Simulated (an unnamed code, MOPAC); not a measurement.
cubic cage (HSiO1.5)7(cyclopentylSiO1.5), neutral singlet in the gas phase. 

Z-matrix (Å, degrees):
```
Si
O 1 1.6673
Si 2 1.6570 1 148.02
O 3 1.6615 2 110.03 1 -59.94
Si 4 1.6600 3 147.76 2 61.33
O 5 1.6604 4 109.97 3 -61.31
O 5 1.6609 4 109.86 3 59.68
Si 7 1.6604 5 147.78 4 -60.67
O 8 1.6604 7 109.87 5 -59.94
O 8 1.6604 7 109.86 5 61.02
Si 9 1.6609 8 147.75 7 60.03
O 11 1.6599 9 109.86 8 60.45
O 11 1.6604 12 109.97 9 120.99
Si 10 1.6611 8 147.32 7 -60.37
O 14 1.6601 10 109.81 8 60.44
O 14 1.6601 15 110.02 3 59.53
Si 12 1.6614 11 147.92 13 61.39
O 17 1.6571 12 110.04 11 -61.39
Si 6 1.6616 5 147.07 4 59.64
O 19 1.6563 6 110.00 5 -59.09
H 8 1.4799 7 109.08 5 -179.47
H 11 1.4800 12 109.10 17 -179.08
H 5 1.4800 4 109.09 3 179.15
H 14 1.4800 15 109.08 3 179.14
H 17 1.4805 18 109.18 1 179.22
H 3 1.4805 2 109.19 1 -179.45
H 19 1.4806 20 109.27 1 179.79
C 1 1.8550 2 110.45 3 177.84
H 28 1.1143 1 107.60 2 59.58
C 28 1.5443 29 109.10 1 -124.54
H 30 1.1081 28 113.02 29 48.47
H 30 1.1117 31 107.01 28 -120.08
C 28 1.5446 29 109.18 30 -110.96
H 33 1.1081 28 112.95 29 -47.85
H 33 1.1114 34 106.98 28 119.93
C 30 1.5461 31 113.41 32 -121.68
H 36 1.1083 30 111.76 31 87.89
H 36 1.1092 37 106.46 30 120.02
C 33 1.5477 34 113.40 35 121.60
H 39 1.1083 33 111.55 34 -90.12
H 39 1.1090 40 106.42 33 -120.18
```
Charge 0, spin multiplicity 1.

All levels are single points at this geometry (PBE-D3(BJ)/def2-SVP); Pople sets use spherical d functions. Orbital energies aren't observables, and empty levels follow the basis.

```tsv
level	HOMO (eV)	LUMO (eV)	gap (eV)	dipole (D)	vertical IE, Delta-SCF (eV)
PBE-D3(BJ)/def2-SVP in the unnamed code	-7.09	-0.28	6.81	1.34	–
PBE0-D3(BJ)/def2-SVP in the unnamed code	-8.63	0.55	9.18	1.31	–
AM1 in MOPAC	-10.37	0.91	11.27	0.60	–
PM3 in MOPAC	-7.69	2.14	9.84	0.40	–
PM6 in MOPAC	-10.01	0.00	10.01	1.24	–
PM7 in MOPAC	-10.27	0.13	10.40	1.13	–
```

The unnamed code is a quantum-chemistry and plane-wave program.
